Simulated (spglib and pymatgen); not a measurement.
Pr2SiRh3: one structure

An unreduced description of a crystal follows.

```cif
data_Pr2Rh3Si
_chemical_formula_sum 'Pr2 Rh3 Si1'
_space_group_name_H-M_alt 'P 1'
_space_group_IT_number 1
_cell_length_a 5.12938
_cell_length_b 5.67423
_cell_length_c 7.64902
_cell_angle_alpha 42.113
_cell_angle_beta 47.887
_cell_angle_gamma 56.419
loop_
_space_group_symop_operation_xyz
  'x, y, z'
loop_
_atom_site_label
_atom_site_type_symbol
_atom_site_fract_x
_atom_site_fract_y
_atom_site_fract_z
_atom_site_occupancy
Pr1 Pr 0.43297 0.11022 0.54997 1
Pr2 Pr 0.91583 0.62735 0.29140 1
Rh1 Rh 0.67440 0.86879 0.92068 1
Rh2 Rh 0.67440 0.36879 0.92068 1
Rh3 Rh 0.17440 0.86879 0.42068 1
Si1 Si 0.17440 0.36879 0.92068 1
```

Question: Reduce this cell to its standard setting and name the space group.

Answer: Trigonal, point group -3m, Pearson symbol hR6; the primitive cell holds 6 atoms. Sites, in one of the equivalent choices of origin:

Space group R-3m, hexagonal axes (No. 166); a = b = 5.674 Å, c = 11.841 Å, α = β = 90.00°, γ = 120.00°

```
atom  site  symmetry       x       y       z
----  ----  --------  ------  ------  ------
Pr      6c        3m  0.0000  0.0000  0.3707
Si      3a       -3m  0.0000  0.0000  0.0000
Rh      9d      .2/m  0.5000  0.5000  0.5000
```

Coordinates from mp-1072391 of the Materials Project (computed, not measured). Analysis: spglib and pymatgen, 0.01 Å.
